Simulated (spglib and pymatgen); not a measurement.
# CsSrF3 in Pm-3m

Space group Pm-3m (No. 221); a = b = c = 4.763 Å, α = β = γ = 90.00°

| atom | site | symmetry | x | y | z |
|---|---|---|---|---|---|
| Cs | 1a | m-3m | 0.0000 | 0.0000 | 0.0000 |
| Sr | 1b | m-3m | 0.5000 | 0.5000 | 0.5000 |
| F | 3c | 4/mm.m | 0.0000 | 0.5000 | 0.5000 |

All Cs atoms are moved by 0.15 Å along [100], the rest is kept.

Which space group has the crystal after this change?

Tetragonal, point group 4mm (order 8, from 48), Pearson symbol tP5. Geometry alone; nothing is said of energy. Sites in one of the equivalent settings:

Space group P4mm (No. 99); a = 4.7633 Å, b = 4.7633 Å, c = 4.7633 Å, α = 90.00°, β = 90.00°, γ = 90.00°

```
atom  site  symmetry       x       y       z
----  ----  --------  ------  ------  ------
Cs      1a       4mm  0.0000  0.0000  0.0315
Sr      1b       4mm  0.5000  0.5000  0.5000
F       1b       4mm  0.5000  0.5000  0.0000
F       2c      2mm.  0.0000  0.5000  0.5000
```

The structure is the DFT-relaxed one (GGA, GGA+U or r2SCAN) of Materials Project entry mp-8397. By spglib and pymatgen, symprec 0.01 Å.
